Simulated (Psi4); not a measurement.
Psi4 input (wB97X-D/6-311+G**):

```
memory 1500 MB

molecule {
0 2
Al    0.08743083    0.01634629    0.06463959
H    -0.35206385   -1.45883506   -0.37059039
H    -0.78453698    1.24633333   -0.46972425
symmetry c1
no_reorient
no_com
}

set {
  basis 6-311+G**
  reference uks
  scf_type pk
  dft_radial_points 99
  dft_spherical_points 590
  e_convergence 1e-8
  d_convergence 1e-7
  maxiter 150
}

e = energy('wb97x-d')
print_out(f'\nFINAL {e:.10f} DIPOLE {variable("CURRENT DIPOLE")[0]:.6f} {variable("CURRENT DIPOLE")[1]:.6f} {variable("CURRENT DIPOLE")[2]:.6f}\n')
```

Output:

```
   => Loading Basis Set <=

    Name: 6-311+G**
    Role: ORBITAL
    Keyword: BASIS
    atoms 1   entry AL         line   312 file 6-311pgss.gbs
    atoms 2-3 entry H          line    42 file 6-311pgss.gbs

   => WB97X-D: Empirical Dispersion <=

    Chai and Head-Gordon Dispersion Correction
    Chai, J.-D.; Head-Gordon, M. (2010), J. Chem. Phys., 132: 6615-6620

        s6 =       1.000000

         ---------------------------------------------------------
                                   SCF
               by Justin Turney, Rob Parrish, Andy Simmonett
                          and Daniel G. A. Smith
                              UKS Reference
         ---------------------------------------------------------

  ==> Geometry <==

    Molecular point group: c1
    Full point group: C1

    Geometry (in Angstrom), charge = 0, multiplicity = 2:

       Center              X                  Y                   Z               Mass
    ------------   -----------------  -----------------  -----------------  -----------------
         AL           0.087430830000     0.016346290000     0.064639590000    26.981538530000
         H           -0.352063850000    -1.458835060000    -0.370590390000     1.007825032230
         H           -0.784536980000     1.246333330000    -0.469724250000     1.007825032230

  Running in c1 symmetry.

  Rotational constants: A =     12.43404  B =      4.45168  C =      3.27806 [cm^-1]
  Rotational constants: A = 372763.21407  B = 133458.06589  C =  98273.73829 [MHz]
  Nuclear repulsion =    8.794283325990410

  Charge       = 0
  Multiplicity = 2
  Electrons    = 15
  Nalpha       = 8
  Nbeta        = 7

  ==> Algorithm <==

  SCF Algorithm Type is PK.
  DIIS enabled.
  MOM disabled.
  Fractional occupation disabled.
  Guess Type is SAD.
  Energy threshold   = 1.00e-08
  Density threshold  = 1.00e-07
  Integral threshold = 1.00e-12

  ==> Primary Basis <==

  Basis Set: 6-311+G**
    Blend: 6-311+G**
    Number of shells: 22
    Number of basis functions: 42
    Number of Cartesian functions: 43
    Spherical Harmonics?: true
    Max angular momentum: 2

  ==> DFT Potential <==

   => LibXC <=

    Version 7.1.2
    S. Lehtola, C. Steigemann, M. J. T. Oliveira, and M. A. L. Marques,  SoftwareX 7, 1–5 (2018) (10.1016/j.softx.2017.11.002)

   => Composite Functional: WB97X-D <=

    wB97X-D Hyb-GGA Exchange-Correlation Functional

    J.-D. Chai and M. Head-Gordon,  Phys. Chem. Chem. Phys. 10, 6615–6620 (2008) (10.1039/B810189B)

    Deriv               =              1
    GGA                 =           TRUE
    Meta                =          FALSE

    Exchange Hybrid     =           TRUE
    MP2 Hybrid          =          FALSE

   => Exchange-Correlation Functionals <=

    1.0000   wB97X-D range-separated functional

   => Exact (HF) Exchange <=

    0.7780            HF,LR [omega = 0.2000]
    0.2220               HF

   => LibXC Density Thresholds  <==

    XC_HYB_GGA_XC_WB97X_D:  1.00E-14

   => Molecular Quadrature <=

    Radial Scheme          =       TREUTLER
    Pruning Scheme         =           NONE
    Nuclear Scheme         =       TREUTLER

    Blocking Scheme        =         OCTREE
    BS radius alpha        =              1
    Pruning alpha          =              1
    Radial Points          =             99
    Spherical Points       =            590
    Total Points           =         170020
    Total Blocks           =           1308
    Max Points             =            256
    Max Functions          =             42
    Weights Tolerance      =       1.00E-15

  ==> Integral Setup <==

  Using in-core PK algorithm.
   Calculation information:
      Number of atoms:                   3
      Number of AO shells:              22
      Number of primitives:             37
      Number of atomic orbitals:        43
      Number of basis functions:        42

      Integral cutoff                 1.00e-12
      Number of threads:                 1

  Performing in-core PK
  Using 1224468 doubles for integral storage.
  We computed 32128 shell quartets total.
  Whereas there are 32131 unique shell quartets.

  Computing range-separated integrals for PK
  We computed 32128 wK shell quartets total.
  Whereas there are 32131 wK unique shell quartets.

  ==> DiskJK: Disk-Based J/K Matrices <==

    J tasked:                  Yes
    K tasked:                  Yes
    wK tasked:                 Yes
    Omega:               2.000E-01
    Schwarz Cutoff:          1E-12


  Cached 100.0% of DFT collocation blocks in 0.177 [GiB].

  Minimum eigenvalue in the overlap matrix is 5.3202348958E-03.
  Reciprocal condition number of the overlap matrix is 1.1324530315E-03.
    Using symmetric orthogonalization.

  ==> Pre-Iterations <==

  SCF Guess: Superposition of Atomic Densities via on-the-fly atomic UHF (no occupation information).

   -------------------------
    Irrep   Nso     Nmo
   -------------------------
     A         42      42
   -------------------------
    Total      42      42
   -------------------------

  ==> Iterations <==

                        Total Energy        Delta E     RMS |[F,P]|

   @UKS iter SAD:  -243.03920112653148   -2.43039e+02   0.00000e+00
   @UKS iter   1:  -243.54162621339771   -5.02425e-01   4.78365e-03 ADIIS/DIIS
   @UKS iter   2:  -243.55351411280853   -1.18879e-02   1.93859e-03 ADIIS/DIIS
   @UKS iter   3:  -243.55429629808154   -7.82185e-04   1.84285e-04 ADIIS/DIIS
   @UKS iter   4:  -243.55437670685905   -8.04088e-05   5.95406e-05 DIIS
   @UKS iter   5:  -243.55439325917874   -1.65523e-05   1.94066e-05 DIIS
   @UKS iter   6:  -243.55439528272098   -2.02354e-06   6.43968e-06 DIIS
   @UKS iter   7:  -243.55439550357693   -2.20856e-07   1.06214e-06 DIIS
   @UKS iter   8:  -243.55439550889449   -5.31756e-09   2.40799e-07 DIIS
   @UKS iter   9:  -243.55439550925325   -3.58767e-10   5.71026e-08 DIIS
  Energy and wave function converged.

  ==> Post-Iterations <==

   Electrons on quadrature grid:
      Nalpha   =    8.0000001689 ; deviation = 1.689e-07
      Nbeta    =    7.0000000844 ; deviation = 8.440e-08
      Ntotal   =   15.0000002533 ; deviation = 2.533e-07

   @Spin Contamination Metric:   1.335044553E-03
   @S^2 Expected:                7.500000000E-01
   @S^2 Observed:                7.513350446E-01
   @S   Expected:                5.000000000E-01
   @S   Observed:                5.000000000E-01

    Orbital Energies [Eh]
    ---------------------

    Alpha Occupied:

       1A    -56.180157     2A     -4.254091     3A     -2.797337
       4A     -2.793232     5A     -2.788634     6A     -0.500732
       7A     -0.391427     8A     -0.268167

    Alpha Virtual:

       9A     -0.014875    10A      0.061839    11A      0.065624
      12A      0.068065    13A      0.075797    14A      0.117495
      15A      0.124647    16A      0.256185    17A      0.261652
      18A      0.269413    19A      0.356851    20A      0.455142
      21A      0.458407    22A      0.518537    23A      0.520598
      24A      0.525775    25A      0.705591    26A      0.781509
      27A      0.834109    28A      0.844412    29A      0.845163
      30A      1.454011    31A      1.522676    32A      1.546937
      33A      1.633300    34A      1.939217    35A      2.093115
      36A      2.622267    37A      2.680606    38A      4.302229
      39A      8.070220    40A      8.137746    41A      8.294857
      42A    120.313119

    Beta Occupied:

       1A    -56.177431     2A     -4.251290     3A     -2.795444
       4A     -2.786932     5A     -2.786566     6A     -0.478395
       7A     -0.377521

    Beta Virtual:

       8A     -0.041796     9A     -0.004871    10A      0.079758
      11A      0.080256    12A      0.097342    13A      0.111361
      14A      0.130594    15A      0.134394    16A      0.262933
      17A      0.282076    18A      0.288938    19A      0.367422
      20A      0.465114    21A      0.475612    22A      0.531913
      23A      0.554923    24A      0.558886    25A      0.724687
      26A      0.786136    27A      0.855629    28A      0.858068
      29A      0.868634    30A      1.467682    31A      1.533298
      32A      1.559790    33A      1.646304    34A      1.952012
      35A      2.102875    36A      2.634228    37A      2.692167
      38A      4.307487    39A      8.071389    40A      8.144242
      41A      8.296533    42A    120.316013

    Final Occupation by Irrep:
              A
    DOCC [     7 ]
    SOCC [     1 ]
    NA   [     8 ]
    NB   [     7 ]

  @UKS Final Energy:  -243.55439550925325

   => Energetics <=

    Nuclear Repulsion Energy =              8.7942833259904098
    One-Electron Energy =                -355.5378531879441653
    Two-Electron Energy =                 117.0865763651069074
    DFT Exchange-Correlation Energy =     -13.8972688115249898
    Empirical Dispersion Energy =          -0.0001332008814252
    VV10 Nonlocal Energy =                  0.0000000000000000
    Total Energy =                       -243.5543955092532542

  UHF NO Occupations:
  HONO-2 :    6  A 1.9998072
  HONO-1 :    7  A 1.9995299
  HONO-0 :    8  A 1.0000000
  LUNO+0 :    9  A 0.0004701
  LUNO+1 :   10  A 0.0001928
  LUNO+2 :   11  A 0.0000026
  LUNO+3 :   12  A 0.0000013

Computation Completed

Properties will be evaluated at   0.000000,   0.000000,   0.000000 [a0]

Properties computed using the SCF density matrix

 Multipole Moments:

 ------------------------------------------------------------------------------------
     Multipole            Electronic (a.u.)      Nuclear  (a.u.)        Total (a.u.)
 ------------------------------------------------------------------------------------

 L = 1.  Multiply by 2.5417464519 to convert [e a0] to [Debye]
 Dipole X            :          0.1842339           -0.0000001            0.1842338
 Dipole Y            :          0.0344449            0.0000001            0.0344449
 Dipole Z            :          0.1362112            0.0000001            0.1362113
 Magnitude           :                                                    0.2316939

 ------------------------------------------------------------------------------------

FINAL -243.5543955093 DIPOLE 0.184234 0.034445 0.136211

*** Psi4 exiting successfully. Buy a developer a beer!
```
